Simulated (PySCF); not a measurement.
C2H6As, SMILES C[As]C, multiplicity 2.

The structure is a stationary point at B3LYP-D3(BJ)/def2-SVP. The isomer is the one that the SMILES or the coordinates give; other isomers of the formula were not compared.

Calculation: PBE/def2-TZVPD (PySCF).

Gas-phase values at a fixed geometry.

Computed frontier levels, dipole moment and polarisability:
- α spin, highest occupied and lowest empty level = -4.70 and -0.40 eV
- β spin, highest occupied and lowest empty level = -6.18 and -3.25 eV
- dipole moment = 1.12 D
- quadrupole, principal values (traceless, Buckingham form, about the centre of nuclear charge) = -1.84, -0.10, 1.94 D·Å
- mean static polarisability = 62.2 bohr³ (9.22 Å³)
- polarisability, principal values = 51.4, 63.7, 71.5 bohr³
- ⟨S²⟩ = 0.754 (pure state 0.75)
